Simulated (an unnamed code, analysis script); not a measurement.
# Ba2CoWO6: anisotropy, cost against accuracy, part 3 of 3

Wanted: the easy axis, the anisotropy energy and the orbital moments of Ba2CoWO6, with the cost of each level.

unnamed code; LDA, PAW set soft_1 (files made for PBE).

So far, largest orbital moment of the d or f shell (μB): step 4 (moments along [001], mesh 6×6×6) 0.242; step 5 (direction [110]) 0.240; step 6 (direction [111]) 0.239; step 7 (k-mesh 8×8×8) 0.242.

## 8. Force theorem on 8×8×8

Level of this step: unnamed-code DFT, anisotropy from one collinear run by second variation and the force theorem; LDA, PAW set soft_1; PAW set soft_1 (unnamed code).

The force theorem adds spin–orbit coupling to the states of one collinear run, with charge and longitudinal magnetisation frozen, and gives all directions at once.

File input.yaml:

```yaml
crystal:
  lattice:
    - [0.0, 4.053995, 4.053995]
    - [4.053995, 0.0, 4.053995]
    - [4.053995, 4.053995, 0.0]
  atoms:
    - { symbol: Ba, position: [0.25, 0.25, 0.25] }
    - { symbol: Ba, position: [0.75, 0.75, 0.75] }
    - { symbol: Co, position: [0.0, 0.0, 0.0], spin: 2.5 }
    - { symbol: W, position: [0.5, 0.5, 0.5] }
    - { symbol: O, position: [0.7375, 0.2625, 0.2625] }
    - { symbol: O, position: [0.2625, 0.7375, 0.2625] }
    - { symbol: O, position: [0.2625, 0.7375, 0.7375] }
    - { symbol: O, position: [0.7375, 0.2625, 0.7375] }
    - { symbol: O, position: [0.2625, 0.2625, 0.7375] }
    - { symbol: O, position: [0.7375, 0.7375, 0.2625] }
magnetization:
  spin_polarized: true
kpoints:
  mp_grid: { grid: [8, 8, 8] }
hamiltonian:
  xc: lda
  pseudopotentials: { kind: paw, paw: { folder: soft_1 }, xc_functional: pbe }
scf:
  occupations: { method: fermi_dirac, width: 0.05 }
  max_iter: 120
  convergence: { dr2_threshold: 1.0e-08 }
  lower_state_search: "off"
basis:
  ecutwfc: 420.0
output:
  eigenstates:
    nscf_kmesh: { grid: [8, 8, 8] }
    top_band: c77
    magnetocrystalline_anisotropy:
      directions:
        - [0.0, 0.0, 1.0]
        - [0.707107, 0.707107, 0.0]
        - [0.57735, 0.57735, 0.57735]
checkpoint:
  read: start
```

Command:

```bash
$ dft run input.yaml --threads 1 --pin off --max-ram 2048MiB --backend cpu --events-out ev --progress --plain --runs-dir out
```

Numbers of over 12 decimals in the logs are rounded to 6 here.

The program printed:

```text
[...]
Crystal: 10 atoms, lattice volume = 133.254 Å³
Basis set: ecut = 420 eV, 2637 PW (Γ)
Bands: 55, of which v1, the nominal top of the filled ones, is band 44 counted from 1 (43 counted from 0)
Symmetry: 48 space group operations
[...]
k-points: 29 of 512
[...]
SCF iter   1: F=—  HF=-30093.190564 eV  |F-HF|=—  |Δ(HF+E_count)|=         —  Δρ=1.38e-6 (↑8.70e-7 ↓1.38e-6)  dr2=5.32e-9  dr2_m=2.68e-10  M=3.000 μB ∫|m|=3.163 μB  β_m=0.30  ethr=2.35e-7  ⟨swp⟩=3.0  Hψ=22213  notcnv=0
eigensolver tolerance schedule: the retry pair's looser diagonalisation over-reported the residual by 38444.75 of it (diagonalisation noise at an unbounded share of the residual, at the tolerance the schedule requests for it); recorded, not acted on — ethr = c·dr2/N_el stays at c = 1.0e-1
[...]
SCF iter   2: F=—  HF=-30093.190563 eV  |F-HF|=—  |Δ(HF+E_count)|=   6.15e-7  Δρ=3.84e-7 (↑3.84e-7 ↓2.82e-7)  dr2=5.97e-10  dr2_m=1.33e-11  M=3.000 μB ∫|m|=3.163 μB  β_m=0.34  ethr=6.11e-12  ⟨swp⟩=8.1  Hψ=11834  notcnv=0
SCF iter   3: F=-30093.190563 eV  HF=-30093.190563 eV  |F-HF|=2.73e-10  |Δ(HF+E_count)|=  3.64e-12  Δρ=2.85e-7 (↑2.14e-7 ↓2.85e-7)  dr2=4.71e-10  dr2_m=9.91e-12  M=3.000 μB ∫|m|=3.163 μB  ethr=1.00e-12  ⟨swp⟩=1.0  Hψ=8183  notcnv=0
SCF 1 converged in 3 iterations: F = -30093.190563 eV  dr2 = 4.71e-10
[...]
NSCF: frozen V_eff on 29 k-points
Magnetocrystalline anisotropy: 0 of 29 k-points coupled
Magnetocrystalline anisotropy: 29 of 29 k-points coupled
SCF converged after 3 iterations
Magnetization: 3.0000 μB (45.0000 up, 42.0000 down)
Absolute magnetization: 3.1668 μB (∫|ρ↑−ρ↓|, with the PAW one-centre terms)
[...]
Per-site moments (μB) at R_I (Å): [(-0.00371465, 1.183214), (-0.00371465, 1.183214), (2.499445, 0.877943), (-0.011382, 0.794330), (0.072540, 0.794330), (0.072540, 0.794330), (0.072540, 0.794330), (0.072540, 0.794330), (0.072540, 0.794330), (0.072540, 0.794330)]
Free energy (F): -30093.190563 eV
[...]
Internal energy: -30093.144680 eV  (E = F + TS)
E sigma→0 (E₀):  -30093.167622 eV
Entropy (-TS):   -0.045883 eV (-4.588 meV/atom)
Fermi energy:    11.692698 eV
[...]
--- Band table (eV; the first three rows and the last of 58) ---
  k-point 0 ↑: bands = [... 40 lower, 9.8607, 9.8607, 9.8607, 9.8981, 9.8981, 13.5903, 13.5903, 13.5903, ... 7 higher]
  k-point 1 ↑: bands = [... 40 lower, 9.7750, 9.7750, 9.8186, 10.2362, 10.2362, 13.5812, 13.6027, 13.6027, ... 7 higher]
  k-point 2 ↑: bands = [... 40 lower, 9.6374, 9.6374, 9.7041, 10.6898, 10.6898, 13.5540, 13.6064, 13.6064, ... 7 higher]
  k-point 28 ↓: bands = [... 40 lower, 11.5974, 11.5974, 11.8661, 12.7108, 12.9713, 13.6246, 13.6246, 14.1325, ... 7 higher]
```

The job ended after 2.1 min (1 thread of Arm Neoverse V1, shared host; peak memory 0.7 GiB).

magnetocrystalline_anisotropy.tsv:

```text
# direction_x	direction_y	direction_z	energy_mev	energy_tetrahedra_mev	beyond_first_order_mev	atom_0_mev	atom_1_mev	atom_2_mev	atom_3_mev	atom_4_mev	atom_5_mev	atom_6_mev	atom_7_mev	atom_8_mev	atom_9_mev	spread_mev	spread_tetrahedra_mev	orbital_0_along_direction_mub	orbital_1_along_direction_mub	orbital_2_along_direction_mub	orbital_3_along_direction_mub	orbital_4_along_direction_mub	orbital_5_along_direction_mub	orbital_6_along_direction_mub	orbital_7_along_direction_mub	orbital_8_along_direction_mub	orbital_9_along_direction_mub
# format = dft-magnetocrystalline-anisotropy/3
# nscf_kmesh_grid = 8 8 8
# nscf_kmesh_shift = 0 0 0
# n_bands = 121
# occupation_method = fermi_dirac
# smearing_width_ev = 0.05
# xc_rung = lda
# a1_ang = 0 4.05399 4.05399
# a2_ang = 4.05399 0 4.05399
# a3_ang = 4.05399 4.05399 0
# atom = 0 Ba 0.25 0.25 0.25
# atom = 1 Ba 0.75 0.75 0.75
# atom = 2 Co 0 0 0
# atom = 3 W 0.5 0.5 0.5
# atom = 4 O 0.7375 0.2625 0.2625
# atom = 5 O 0.2625 0.7375 0.2625
# atom = 6 O 0.2625 0.7375 0.7375
# atom = 7 O 0.7375 0.2625 0.7375
# atom = 8 O 0.2625 0.2625 0.7375
# atom = 9 O 0.7375 0.7375 0.2625
# kernel_functional = own
# kernel_scale = 1.01445
# goldstone_residual = 0.0210341
# bands_end_over_fermi_ev = 29.0581
# easy_direction_run = 0
# easy_direction_tetrahedra = 0
0	0	1	0	0	0.0117429	0	0	0	0	0	0	0	0	0	0	0	0	0.000143377	0.000143377	0.237504	0.00654269	-0.00179552	-0.00179552	-0.00179552	-0.00179552	0.00256491	0.00256491
0.707107	0.707107	0	0.0290113	0.156877	0.00766769	-3.60662e-06	-3.60841e-06	0.0521303	0.00605395	-0.00435555	-0.00435555	-0.00435555	-0.00435555	0.00811243	0.00811243	0.0979773	2.6287	0.000141712	0.000141712	0.235112	0.00647997	0.000388965	0.000388965	0.000388965	0.000388965	-0.00177213	-0.00177213
0.57735	0.57735	0.57735	0.0386733	0.218226	0.00631561	-4.97379e-06	-4.97507e-06	0.0694411	0.00810418	-0.00306974	-0.00306974	-0.00306974	-0.00306974	0.00534342	0.00534342	0.0658902	1.69357	0.000141162	0.000141162	0.234317	0.00645923	-0.000327857	-0.000327857	-0.000327857	-0.000327857	-0.000327857	-0.000327857
```

The spin–orbit runs not shown (2) differ from those above in the direction alone.

## 9. Another try

A test of how the program answers to a changed input.

File input.yaml:

```yaml
crystal:
  lattice:
    - [0.0, 4.053995, 4.053995]
    - [4.053995, 0.0, 4.053995]
    - [4.053995, 4.053995, 0.0]
  atoms:
    - { symbol: Ba, position: [0.25, 0.25, 0.25] }
    - { symbol: Ba, position: [0.75, 0.75, 0.75] }
    - { symbol: Co, position: [0.0, 0.0, 0.0], spin: 2.5, spin_axis: [0.0, 0.0, 1.0] }
    - { symbol: W, position: [0.5, 0.5, 0.5] }
    - { symbol: O, position: [0.7375, 0.2625, 0.2625] }
    - { symbol: O, position: [0.2625, 0.7375, 0.2625] }
    - { symbol: O, position: [0.2625, 0.7375, 0.7375] }
    - { symbol: O, position: [0.7375, 0.2625, 0.7375] }
    - { symbol: O, position: [0.2625, 0.2625, 0.7375] }
    - { symbol: O, position: [0.7375, 0.7375, 0.2625] }
kpoints:
  mp_grid: { grid: [6, 6, 6] }
hamiltonian:
  xc: lda
  pseudopotentials: { kind: paw_fr, paw: { folder: soft_1 }, xc_functional: pbe }
scf:
  occupations: { method: fermi_dirac, width: 0.05 }
  max_iter: 80
  convergence: { dr2_threshold: 1.0e-08 }
  lower_state_search: "off"
basis:
  ecutwfc: 420.0
magnetization:
  noncollinear: true
  spin_orbit: true
  magnetic_field: 300
output:
  hubbard: { sites: [{ species: Co, l: d }, { species: W, l: d }] }
```

Command:

```bash
$ dft run input.yaml --threads 4 --pin off --max-ram 8192MiB --backend cpu --events-out ev --progress --plain --runs-dir out
```

The program printed:

```text
Error: inconsistent input (magnetization.magnetic_field, magnetization.noncollinear): is one number, which names no direction under noncollinear: true — type the three Cartesian components in T, for example [0, 0, 100]
```

Run time: 0.02 s. Hardware: 4 threads; peak memory 0.033 GiB.

The run ended with an error.

The program's message: “Error: inconsistent input (magnetization.magnetic_field, magnetization.noncollinear): is one number, which names no direction under noncollinear: true — type the three Cartesian components in T, for e …”

The change that led to it: magnetization = {"magnetic_field": 300}.

## 10. Levels side by side

Directions (Cartesian, up to a sign that does not matter): [001] = (0, 0, 1); [110] = (0.707, 0.707, 0); [111] = (0.577, 0.577, 0.577).

Energies by direction:

```csv
method,basis,mesh,smearing (eV),E [001] (meV/cell),E [110] (meV/cell),E [111] (meV/cell),cost of the runs that converged (core minutes)
self-consistent,PAW set soft_1,6x6x6,0.05,0,0.0224,0.0298,21.61
self-consistent,PAW set soft_1,8x8x8,0.05,0,0.0217,0.0289,43.42
force theorem,PAW set soft_1,8x8x8,0.05,0,0.029,0.0387,2.075
```

Atoms are numbered from 1 in the order of the input (the log counts from 0); those that repeat these sizes, with either sign, are left out. Spin and orbital moments of the d and f shells:

```csv
method,basis,mesh,direction,atom,shell spin along it (μB),orbital moment along it (μB)
self-consistent,PAW set soft_1,6x6x6,[001],Co no. 3,2.529,0.2416
self-consistent,PAW set soft_1,6x6x6,[001],W no. 4,-0.0538,0.0067
self-consistent,PAW set soft_1,6x6x6,[110],Co no. 3,2.53,0.2397
self-consistent,PAW set soft_1,6x6x6,[110],W no. 4,-0.0538,0.0067
self-consistent,PAW set soft_1,6x6x6,[111],Co no. 3,2.53,0.239
self-consistent,PAW set soft_1,6x6x6,[111],W no. 4,-0.0538,0.0067
self-consistent,PAW set soft_1,8x8x8,[001],Co no. 3,2.529,0.2423
self-consistent,PAW set soft_1,8x8x8,[001],W no. 4,-0.0537,0.0067
self-consistent,PAW set soft_1,8x8x8,[110],Co no. 3,2.53,0.2404
self-consistent,PAW set soft_1,8x8x8,[110],W no. 4,-0.0537,0.0067
self-consistent,PAW set soft_1,8x8x8,[111],Co no. 3,2.53,0.2397
self-consistent,PAW set soft_1,8x8x8,[111],W no. 4,-0.0537,0.0067
```

## 11. Outcome

* easy direction among those tried, spin–orbit part: [001]
* hardest less easiest direction, mesh 8x8x8: 0.0289 meV a cell of 10 atoms
* orbital moment of Co no. 3 along its axis, moments [001]: 0.242 μB

What this shows: The easy direction among those tried is [001], by 0.0289 meV a cell against the hardest one tried, on the mesh 8x8x8. All levels agree on the spin–orbit part's easy direction. E([110]) − E([001]) runs from 0.0217 to 0.029 meV over the levels, while their cost spans 2.1 to 43 core minutes. On the mesh 8x8x8 the force theorem gives 0.0387 meV for E([111]) − E([001]) where self-consistent runs give 0.0289, at 0.048 times their cost. These are free energies at a smearing of 0.05 eV; extrapolated to zero smearing, E([111]) − E([001]) on the finest mesh is 0.0461 meV in place of 0.0289. Summed by tetrahedra, the force-theorem run gives 0.157 meV for E([110]) − E([001]) in place of 0.0290, so the result still hangs on the treatment of the Fermi surface. On Co no. 3 the orbital moment's part along the typed axis, for moments [001], is parallel to the spin, 9.6 % of it; semilocal functionals tend to give orbital moments of 3d atoms too small. Magnetic dipole terms are not in these energies. Point dipoles of the size of the site spins, for a spherical sample, add under 0.002 meV. All of this holds for the ferromagnetic order, the only one run; whether the real compound orders so, or at all, is not tested, and the easy axis hangs on it. Without a U, semilocal functionals delocalise the d or f electrons of such compounds, which shrinks moments, overestimates superexchange, narrows or closes the gap and can change the order. Energies are free energies at a smearing of 0.05 eV, and with partly filled levels differences shift, at times strongly, as the smearing goes to zero. In doubt: the program's search for lower states was switched off, so a lower magnetic state than those reached may exist.

[Logs and program files are shortened in this print: banners, set-up blocks, solver, clock and traceback lines can be left out without a mark of their own.]

[Logs are printed without paths, hosts, clocks, repeated set-up lines and the standing remarks that a program may print on its own settings, such as how far it seeks lower states.]

[Hosts, paths, dates, database ids (printed as entryN), source tags and the programs' standing remarks are cut or masked in the printed files.]
